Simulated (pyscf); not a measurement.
This saddle point was located with ωB97X-D3(BJ)/def2-SVP in PySCF.

```xyz
18

Si     2.0712     0.2322     0.8260
N     -0.7788     0.5078    -0.8856
C     -1.1250    -0.6653    -0.1135
C     -1.2626     1.7485    -0.3219
O      1.8873    -1.3983     1.0676
O      3.6695     0.5611     1.1346
O      1.0543     1.0246     1.8711
H     -0.5599    -1.5355    -0.4758
H     -0.9257    -0.5447     0.9680
H     -2.2038    -0.8688    -0.2392
H     -2.3668     1.7540    -0.3625
H     -0.8921     2.5963    -0.9175
H     -0.9557     1.8846     0.7314
H      2.6788    -1.9223     0.9055
H      4.0539     1.2635     0.5996
H      1.2237     0.8917     2.8099
N      1.6558     0.7229    -0.8053
H      0.3696     0.5903    -1.1150
```
Charge 0, spin multiplicity 3.

Surface: triplet, charge 0. Lowest wavenumbers (cm⁻¹): 1676i, 49, 76, 113, 136.

Task: Which two sides does it connect, and which bonds change?

Result: •HN–Si(OH)(OH)–OH (SMILES [NH][Si](O)(O)O) + H₃C–N•–CH₃ (SMILES C[N]C) ⇌ :N–Si(OH)(OH)–OH (SMILES [N][Si](O)(O)O) [triplet] + H₃C–NH–CH₃ (SMILES CNC), a hydrogen abstraction read from left to right: H–N broken and H–N formed. At ωB97M-D3(BJ)/def2-TZVP it lies +7.6 kcal/mol from the left side and +4.4 kcal/mol from the right (each side as separated species at their lowest minima found). On the reactant side the descent ends in a complex, 6.9 kcal/mol under the separated species and 14.8 kcal/mol under the saddle at ωB97X-D3(BJ)/def2-TZVP. •HN–Si(OH)(OH)–OH + H₃C–N•–CH₃ also meet on a surface of lower spin, which isn't treated here. H₃C–N•–CH₃ lies 10.2 kcal/mol over its isomer H₃C–CH•–NH₂ (electronic energy, ωB97M-D3(BJ)/def2-TZVP). H₃C–NH–CH₃ lies 7.8 kcal/mol over its isomer H₃C–CH₂–NH₂ (electronic energy, ωB97M-D3(BJ)/def2-TZVP). This is the saddle that the search found; another between the same sides may lie lower. The angle at the transferred H is 155°.
